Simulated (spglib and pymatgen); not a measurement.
```cif
data_Fe2Nb8P2
_chemical_formula_sum 'Nb8 Fe2 P2'
_space_group_name_H-M_alt 'P4/mcc'
_space_group_IT_number 124
_space_group_name_Hall '-P 4 2c'
_cell_length_a 6.11557
_cell_length_b 6.11557
_cell_length_c 5.12131
_cell_angle_alpha 90.000
_cell_angle_beta 90.000
_cell_angle_gamma 90.000
loop_
_atom_site_label
_atom_site_type_symbol
_atom_site_symmetry_multiplicity
_atom_site_Wyckoff_symbol
_atom_site_fract_x
_atom_site_fract_y
_atom_site_fract_z
_atom_site_occupancy
Nb1 Nb 8 m 0.33362 0.16045 0.00000 1
Fe1 Fe 2 a 0.00000 0.00000 0.25000 1
P1 P 2 c 0.50000 0.50000 0.25000 1
```

### Question
Which lines does a powder of this crystal give with Cu Kα1 radiation (λ = 1.54056 Å)?

### Answer
Simulated powder pattern, Cu Kα1, λ = 1.54056 Å (kinematic, ideal powder, no thermal factors, no anomalous dispersion; the 30 strongest lines at most, above 1 %, up to 2θ = 90°):

```json
[
 {"2θ (°)": "14.47", "d (Å)": "6.116", "I/Imax (%)": "3.4", "hkl": "(100)"},
 {"2θ (°)": "29.18", "d (Å)": "3.058", "I/Imax (%)": "4.3", "hkl": "(200)"},
 {"2θ (°)": "35.01", "d (Å)": "2.561", "I/Imax (%)": "15", "hkl": "(002)"},
 {"2θ (°)": "37.24", "d (Å)": "2.413", "I/Imax (%)": "100", "hkl": "(211)"},
 {"2θ (°)": "40.93", "d (Å)": "2.203", "I/Imax (%)": "17", "hkl": "(112)"},
 {"2θ (°)": "41.74", "d (Å)": "2.162", "I/Imax (%)": "6.3", "hkl": "(220)"},
 {"2θ (°)": "46.20", "d (Å)": "1.963", "I/Imax (%)": "23", "hkl": "(202)"},
 {"2θ (°)": "46.94", "d (Å)": "1.934", "I/Imax (%)": "25", "hkl": "(310)"},
 {"2θ (°)": "59.89", "d (Å)": "1.543", "I/Imax (%)": "3.5", "hkl": "(312)"},
 {"2θ (°)": "60.51", "d (Å)": "1.529", "I/Imax (%)": "1.2", "hkl": "(400)"},
 {"2θ (°)": "64.27", "d (Å)": "1.448", "I/Imax (%)": "19", "hkl": "(213)"},
 {"2θ (°)": "64.60", "d (Å)": "1.441", "I/Imax (%)": "4.9", "hkl": "(330)"},
 {"2θ (°)": "65.46", "d (Å)": "1.425", "I/Imax (%)": "16", "hkl": "(411)"},
 {"2θ (°)": "68.57", "d (Å)": "1.367", "I/Imax (%)": "3.3", "hkl": "(420)"},
 {"2θ (°)": "71.86", "d (Å)": "1.313", "I/Imax (%)": "7.6", "hkl": "(402)"},
 {"2θ (°)": "73.97", "d (Å)": "1.280", "I/Imax (%)": "4.2", "hkl": "(004)"},
 {"2θ (°)": "75.65", "d (Å)": "1.256", "I/Imax (%)": "16", "hkl": "(332)"},
 {"2θ (°)": "86.94", "d (Å)": "1.120", "I/Imax (%)": "7.5", "hkl": "(413)"},
 {"2θ (°)": "88.02", "d (Å)": "1.109", "I/Imax (%)": "9.6", "hkl": "(521)"},
 {"2θ (°)": "88.72", "d (Å)": "1.102", "I/Imax (%)": "1.4", "hkl": "(224)"}
]
```

The structure is the DFT-relaxed one (GGA, GGA+U or r2SCAN) of Materials Project entry mp-1103173. Worked out with spglib and pymatgen to 0.01 Å.
